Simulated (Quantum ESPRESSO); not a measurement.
**Habitual settings against a tight run: CaMg (P1, 4 atoms in the cell)**

Self-consistent single point.

```
CELL_PARAMETERS angstrom
      6.18589    -1.87583     0.00000
      6.18589     1.87583     0.00000
     -2.08585     0.00000     5.43231
ATOMIC_POSITIONS crystal
  Ca 0.12222 0.09653 0.83409
  Ca 0.87438 0.90392 0.16693
  Mg 0.35093 0.35498 0.63119
  Mg 0.65247 0.64457 0.36779
```

Method: LDA (PZ), GBRV 1.5 ultrasoft (LDA) pseudopotentials (plane waves; Quantum ESPRESSO).

Base settings: ecutwfc = 40 Ry; ecutrho = 200 Ry; occupations = smearing; smearing = fermi-dirac; degauss = 0.0036749 Ry; potentials = {Ca: ca_lda_v1.uspp.F.UPF, Mg: mg_lda_v1.4.uspp.F.UPF}; K_POINTS = automatic 6 6 4 0 0 0; conv_thr = 1e-11 Ry; mixing_beta = 0.3.

Tight run (finer mesh or higher cutoff; not a proven limit): ecutwfc: 40 Ry → 56 Ry; ecutrho: 200 Ry → 280 Ry; conv_thr: 1e-11 Ry → 7.3e-11 Ry; K_POINTS: automatic 6 6 4 0 0 0 → automatic 9 9 6 0 0 0. It gave Fermi level (on the code's own zero) 5.04 eV; pressure -1.93 GPa; largest force (vector length) 0.191 eV/Å.

Quick runs, as changes from the base:
- A: the base itself
- B: ecutwfc: 40 Ry → 28 Ry; ecutrho: 200 Ry → 140 Ry; K_POINTS: automatic 6 6 4 0 0 0 → automatic 4 4 4 0 0 0
- C: smearing: fermi-dirac → methfessel-paxton; degauss: 0.0036749 Ry → 0.019992 Ry; K_POINTS: automatic 6 6 4 0 0 0 → automatic 4 4 4 0 0 0
- D: ecutwfc: 40 Ry → 32 Ry; ecutrho: 200 Ry → 160 Ry; smearing: fermi-dirac → methfessel-paxton; degauss: 0.0036749 Ry → 0.0099958 Ry; K_POINTS: automatic 6 6 4 0 0 0 → automatic 6 6 6 1 1 1

Energies are extrapolated to zero smearing width, which holds to low order in the width alone (under cold and Methfessel-Paxton smearing the free energy itself is taken).

The count of work is k-points × plane waves × bands × iterations; it is no time. Core times come from one kind of shared machine and are given to one figure; runs under 30 s give none.

The starting cell comes from a database of computed structures (which also holds hypothetical and non-ambient phases and stackings), without a prior relaxation at this level. Its atoms were displaced at random from the sites of space group no. 12.

| run | energy less tight (meV/atom) | pressure less tight (GPa) | largest miss in a force vector (eV/Å) | count of work / tight | core time / tight (rough) |
|---|---|---|---|---|---|
| A | 9.4 | 0.04 | 0.019 | 0.19 | 0.2 |
| B | 177.4 | -6.36 | 0.171 | 0.057 | 0.07 |
| C | 17.8 | 0.02 | 0.175 | 0.097 | 0.09 |
| D | 31.7 | -1.42 | 0.022 | 0.19 | 0.2 |

Among the runs at the tight run's level, the energy misses run from 9.4 to 177.4 meV/atom.

Left out of this page: 2 runs of the series outside the window shown, repeating another row's setting, or not comparable.
